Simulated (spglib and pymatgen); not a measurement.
```cif
data_Nb8O28Sr8
_chemical_formula_sum 'Sr8 Nb8 O28'
_space_group_name_H-M_alt 'Cmc21'
_space_group_IT_number 36
_space_group_name_Hall 'C 2c -2'
_cell_length_a 3.99200
_cell_length_b 27.00237
_cell_length_c 5.76558
_cell_angle_alpha 90.000
_cell_angle_beta 90.000
_cell_angle_gamma 90.000
loop_
_atom_site_label
_atom_site_type_symbol
_atom_site_symmetry_multiplicity
_atom_site_Wyckoff_symbol
_atom_site_fract_x
_atom_site_fract_y
_atom_site_fract_z
_atom_site_occupancy
Sr1 Sr 4 a 0.00000 0.70770 0.03830 1
Sr2 Sr 4 a 0.00000 0.55140 0.47090 1
Nb1 Nb 4 a 0.00000 0.16180 0.50260 1
Nb2 Nb 4 a 0.00000 0.05820 0.97110 1
O1 O 4 a 0.00000 0.45170 0.44330 1
O2 O 4 a 0.00000 0.09210 0.66330 1
O3 O 4 a 0.00000 0.19980 0.76770 1
O4 O 4 a 0.00000 0.21530 0.29080 1
O5 O 4 a 0.00000 0.00820 0.22280 1
O6 O 4 a 0.00000 0.11160 0.17260 1
O7 O 4 a 0.00000 0.65060 0.46650 1
```

Q: Do the factor-group analysis of the Γ-point phonons.

A: Point group mm2, 22 atoms in the primitive cell, 66 modes. Γ = 22A1 + 11A2 + 11B1 + 22B2. Acoustic: A1 + B1 + B2. IR active: 21A1 + 10B1 + 21B2. Raman active: 21A1 + 11A2 + 10B1 + 21B2. Silent: none. (Labels as in phonopy's character tables, standard setting.)

The structure is the DFT-relaxed one (GGA, GGA+U or r2SCAN) of Materials Project entry mp-3870. By spglib and pymatgen, symprec 0.01 Å.
